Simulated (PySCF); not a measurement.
Gas-phase reaction: SiCl3F → SiCl + F + Cl2

Method: PySCF energies (xtb for GFN2) plus ideal-gas RRHO corrections (1 bar). † marks an energy on the PBE0/def2-TZVP geometry and frequencies; other levels use their own. MP2 and CCSD(T) freeze the core. 6-31G* has spherical d functions here. Open shells (unrestricted): SiCl (multiplicity 2, electronic degeneracy 4), F (multiplicity 2, electronic degeneracy 6); the rest are closed-shell singlets. GFN2 has no spin-polarisation term. Spin-orbit splitting is ignored; it lowers the true energy and changes the entropy of SiCl, F. B3LYP is the form with VWN-RPA correlation. MP2 isn't extrapolated to the basis-set limit; its ΔH°(298 K) is 1126.2 kJ in def2-SVP and 1172.5 kJ in def2-TZVPP. CCSD(T) isn't extrapolated to the basis-set limit; its ΔH°(298 K) is 1056.4 kJ in def2-SVP and 1102.5 kJ in def2-TZVPP. The harmonic model lacks anharmonicity and excited electronic states, which grow with temperature; levels with a mode under 35 cm⁻¹ are left out.

| level | ΔE electronic, kJ | ΔH°(298 K), kJ | ΔS°(298 K), J/K | ΔG°(1000 K), kJ |
|---|---|---|---|---|
| B3LYP/6-31G* | 1069 | 1058 | 291 | 769 |
| BLYP/def2-TZVP† | 1049 | 1039 | 290 | 750 |
| CCSD(T)/def2-SVP† | 1066 | 1056 | 290 | 768 |
| CCSD(T)/def2-TZVPP† | 1112 | 1102 | 290 | 814 |
| GFN2-xTB | 941 | 933 | 282 | 654 |
| HF/6-31G* | 947 | 936 | 294 | 643 |
| M06-2X/def2-TZVP† | 1127 | 1117 | 290 | 829 |
| MP2/def2-SVP† | 1136 | 1126 | 290 | 838 |
| PBE0/def2-QZVP† | 1102 | 1092 | 290 | 803 |
| PBE0/def2-SVP† | 1098 | 1088 | 290 | 800 |
| r2SCAN/def2-TZVP† | 1138 | 1128 | 290 | 840 |
ΔH° is lowest at GFN2-xTB and highest at r2SCAN/def2-TZVP†. No reference value is set beside these.
